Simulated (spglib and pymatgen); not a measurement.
Consider the following.

```
PdSeO3
1.0
    3.47519    -3.51634     0.00000
    3.47519     3.51634     0.00000
   -3.33720     0.00000     6.20643
Pd Se O
2 2 6
Direct
  0.50000   0.00000   0.00000
  0.00000   0.50000   0.00000
  0.33403   0.33403   0.64712
  0.66597   0.66597   0.35288
  0.95896   0.57044   0.28646
  0.04104   0.42956   0.71354
  0.42956   0.04104   0.71354
  0.57044   0.95896   0.28646
  0.39099   0.39099   0.13452
  0.60901   0.60901   0.86548
```

Reduce this cell to its standard setting and name the space group.

Monoclinic, point group 2/m, Pearson symbol mS20; the primitive cell holds 10 atoms. Sites, in one of the equivalent choices of origin:

Space group C2/m (No. 12); a = 6.950 Å, b = 7.033 Å, c = 7.047 Å, α = γ = 90.00°, β = 118.27°

```tsv
atom	site	symmetry	x	y	z
Pd	4e	-1	0.2500	0.2500	0.0000
Se	4i	m	0.3340	0.0000	0.6471
O	8j	1	0.2647	0.3057	0.2865
O	4i	m	0.3910	0.0000	0.1345
```

Coordinates from mp-546684 of the Materials Project (computed, not measured). Worked out with spglib and pymatgen to 0.01 Å.
